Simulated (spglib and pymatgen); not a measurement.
The cell below is in an arbitrary setting: basis, origin, orientation and order of atoms are not standard.

```xyz
12
Lattice="10.3501 1.7055 3.3659 -10.9707 7.4033 -6.0730 9.2091 0.8875 7.2892" Properties=species:S:1:pos:R:3 pbc="T T T"
Bi     6.2827     4.1681     4.0695
Bi    -6.2343     7.0260    -3.4009
Bi     8.8703     2.2813     6.6416
Bi     1.2076     5.9391     0.7498
Br    10.9627     4.1548     5.4280
Br    -0.2421     7.2290    -1.6157
Br     5.3314     3.1125     1.3599
Br     5.5655     7.4416     2.3306
Se     2.5432     5.2848     3.2147
Se     7.7644     1.8545     4.0181
Se     1.6392     8.5679     1.4234
Se    -1.8205     3.7073    -0.5962
```

Question: Reduce this cell to its standard setting and name the space group.

Answer: Orthorhombic, point group mmm, Pearson symbol oP12; the primitive cell holds 12 atoms. Sites, in one of the equivalent choices of origin:

Space group Pnma (No. 62); a = 8.563 Å, b = 4.167 Å, c = 11.017 Å, α = β = γ = 90.00°

```
atom  site  symmetry       x       y       z
----  ----  --------  ------  ------  ------
Bi      4c       .m.  0.3836  0.2500  0.3673
Se      4c       .m.  0.1816  0.2500  0.0403
Br      4c       .m.  0.0250  0.7500  0.3039
```

The structure is the DFT-relaxed one (GGA, GGA+U or r2SCAN) of Materials Project entry mp-569707. Worked out with spglib and pymatgen to 0.01 Å.
